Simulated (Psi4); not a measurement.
pentachlorodisilane (HCl5Si2), singlet, geometry from GFN2-xTB; CAM-B3LYP/aug-cc-pVDZ run with Psi4.

The Psi4 input:
```
memory 2 GB

molecule mol {
0 1
  Cl    1.890461   -1.956794    0.615310
  Si    1.412863   -0.235831   -0.306890
  Cl    2.418631    1.271508    0.562936
  Si   -0.888800    0.141942   -0.211094
  Cl   -1.627867    0.255634    1.668279
  Cl   -1.348864    1.874072   -1.154437
  Cl   -1.874488   -1.347419   -1.166197
  H     1.879260   -0.334562   -1.688356
}

set basis aug-cc-pvdz
set reference rks
set s_orthogonalization partialcholesky

energy('cam-b3lyp')
print_variables()
```

What does Psi4 print? Leave out banner, timings and long lists.


```
   => Loading Basis Set <=

    Name: AUG-CC-PVDZ
    Role: ORBITAL
    Keyword: BASIS

         ---------------------------------------------------------
                                   SCF
               by Justin Turney, Rob Parrish, Andy Simmonett
                          and Daniel G. A. Smith
                              RKS Reference
         ---------------------------------------------------------

  ==> Geometry <==

    Molecular point group: c1
    Full point group: C1

    Geometry (in Angstrom), charge = 0, multiplicity = 1:

       Center              X                  Y                   Z               Mass
    ------------   -----------------  -----------------  -----------------  -----------------
         CL           1.900822778743    -1.958640838189     0.605833809971    34.968852682000
         SI           1.423224778743    -0.237677838189    -0.316366190029    27.976926534650
         CL           2.428992778743     1.269661161811     0.553459809971    34.968852682000
         SI          -0.878438221257     0.140095161811    -0.220570190029    27.976926534650
         CL          -1.617505221257     0.253787161811     1.658802809971    34.968852682000
         CL          -1.338502221257     1.872225161811    -1.163913190029    34.968852682000
         CL          -1.864126221257    -1.349265838189    -1.175673190029    34.968852682000
         H            1.889621778743    -0.336408838189    -1.697832190029     1.007825032230

  Running in c1 symmetry.

  Rotational constants: A =      0.02962  B =      0.01831  C =      0.01535 [cm^-1]
  Rotational constants: A =    888.01738  B =    549.00639  C =    460.15006 [MHz]
  Nuclear repulsion =  940.553828188686225

  Charge       = 0
  Multiplicity = 1
  Electrons    = 114
  Nalpha       = 57
  Nbeta        = 57

  ==> Algorithm <==

  SCF Algorithm Type is DF.
  DIIS enabled.
  MOM disabled.
  Fractional occupation disabled.
  Guess Type is SAD.
  Energy threshold   = 1.00e-06
  Density threshold  = 1.00e-06
  Integral threshold = 1.00e-12

  ==> Primary Basis <==

  Basis Set: AUG-CC-PVDZ
    Blend: AUG-CC-PVDZ
    Number of shells: 82
    Number of basis functions: 198
    Number of Cartesian functions: 212
    Spherical Harmonics?: true
    Max angular momentum: 2

  ==> DFT Potential <==

   => LibXC <=

    Version 7.1.2
    S. Lehtola, C. Steigemann, M. J. T. Oliveira, and M. A. L. Marques,  SoftwareX 7, 1–5 (2018) (10.1016/j.softx.2017.11.002)

   => Composite Functional: CAM-B3LYP <=

    CAM-B3LYP Hyb-GGA Exchange-Correlation Functional

    T. Yanai, D. P. Tew, and N. C. Handy,  Chem. Phys. Lett. 393, 51 (2004) (10.1016/j.cplett.2004.06.011)

    Deriv               =              1
    GGA                 =           TRUE
    Meta                =          FALSE

    Exchange Hybrid     =           TRUE
    MP2 Hybrid          =          FALSE

   => Exchange Functionals <=

    0.3500         Becke 88 [omega = 0.3300]
    0.4600   Short-range recipe for B88 functional - erf [omega = 0.3300]

   => Exact (HF) Exchange <=

    0.4600            HF,LR [omega = 0.3300]
    0.1900               HF

   => Correlation Functionals <=

    0.1900   Vosko, Wilk & Nusair (VWN5)
    0.8100   Lee, Yang & Parr

   => LibXC Density Thresholds  <==

    XC_HYB_GGA_XC_CAM_B3LYP:  1.00E-14

   => Molecular Quadrature <=

    Radial Scheme          =       TREUTLER
    Pruning Scheme         =           NONE
    Nuclear Scheme         =       TREUTLER

    Blocking Scheme        =         OCTREE
    BS radius alpha        =              1
    Pruning alpha          =              1
    Radial Points          =             75
    Spherical Points       =            302
    Total Points           =         172940
    Total Blocks           =           1427
    Max Points             =            256
    Max Functions          =            198
    Weights Tolerance      =       1.00E-15

   => Loading Basis Set <=

    Name: (AUG-CC-PVDZ AUX)
    Role: JKFIT
    Keyword: DF_BASIS_SCF

  ==> Integral Setup <==

  SCF_SUBTYPE=INCORE selected. In-core MEM_DF algorithm will be used.
  Using in-core AOs.

  ==> MemDFJK: Density-Fitted J/K Matrices <==

    J tasked:                   Yes
    K tasked:                   Yes
    wK tasked:                  Yes
    Omega:                3.300E-01
    Algorithm:                 Core
    Schwarz Cutoff:           1E-12
    Mask sparsity (%):       1.3570
    Fitting Condition:        1E-10

   => Auxiliary Basis Set <=

  Basis Set: (AUG-CC-PVDZ AUX)
    Blend: AUG-CC-PVDZ-JKFIT
    Number of shells: 292
    Number of basis functions: 928
    Number of Cartesian functions: 1085
    Spherical Harmonics?: true
    Max angular momentum: 3

    Using partial Cholesky orthogonalization (doi:10.1063/1.5139948, doi:10.1103/PhysRevA.101.032504).
    Proceeding with canonical orthogonalization in reduced basis.
  Minimum eigenvalue in the overlap matrix is 2.0393940923E-04.
  Reciprocal condition number of the overlap matrix is 2.2379973364E-05.

  ==> Pre-Iterations <==

  SCF Guess: Superposition of Atomic Densities via on-the-fly atomic UHF (no occupation information).

   -------------------------
    Irrep   Nso     Nmo
   -------------------------
     A        198     198
   -------------------------
    Total     198     198
   -------------------------

  ==> Iterations <==

                           Total Energy        Delta E     RMS |[F,P]|

   @DF-RKS iter SAD: -2881.18312126225874   -2.88118e+03   0.00000e+00
   @DF-RKS iter   1: -2880.88610964679356    2.97012e-01   1.59342e-03 ADIIS/DIIS
   @DF-RKS iter   2: -2880.92391713900633   -3.78075e-02   9.13771e-04 ADIIS/DIIS
   @DF-RKS iter   3: -2880.93948817322007   -1.55710e-02   1.53173e-04 ADIIS/DIIS
   @DF-RKS iter   4: -2880.93998450406161   -4.96331e-04   6.28629e-05 DIIS
   @DF-RKS iter   5: -2880.94008984322818   -1.05339e-04   8.08600e-06 DIIS
   @DF-RKS iter   6: -2880.94009195279114   -2.10956e-06   1.65198e-06 DIIS
   @DF-RKS iter   7: -2880.94009203639916   -8.36080e-08   5.73817e-07 DIIS
  Energy and wave function converged.

  ==> Post-Iterations <==

   Electrons on quadrature grid:
      Ntotal   =  114.0000166830 ; deviation = 1.668e-05

    Orbital Energies [Eh]
    ---------------------

    Doubly Occupied:

[...]
    Virtual:

[...]
    Final Occupation by Irrep:
              A
    DOCC [    57 ]
    NA   [    57 ]
    NB   [    57 ]

  @DF-RKS Final Energy: -2880.94009203639916

   => Energetics <=

    Nuclear Repulsion Energy =            940.5538281886862251
    One-Electron Energy =               -5855.7401097245092387
    Two-Electron Energy =                2174.8036177777203193
    DFT Exchange-Correlation Energy =    -140.5574282782966691
    Empirical Dispersion Energy =           0.0000000000000000
    VV10 Nonlocal Energy =                  0.0000000000000000
    Total Energy =                      -2880.9400920363991645

Computation Completed

Properties will be evaluated at   0.000000,   0.000000,   0.000000 [a0]

Properties computed using the SCF density matrix

 Multipole Moments:

 ------------------------------------------------------------------------------------
     Multipole            Electronic (a.u.)      Nuclear  (a.u.)        Total (a.u.)
 ------------------------------------------------------------------------------------

 L = 1.  Multiply by 2.5417464519 to convert [e a0] to [Debye]
 Dipole X            :         -2.0349473            2.2321932            0.1972459
 Dipole Y            :          0.3613978           -0.3978451           -0.0364473
 Dipole Z            :          1.7663396           -2.0414157           -0.2750761
 Magnitude           :                                                    0.3404427

 ------------------------------------------------------------------------------------

  Variable Map:
  ----------------------------------------------------------------------------
[...]
  Array Variable Map:
  ----------------------------------------------------------------------------
[...]
[...]
```
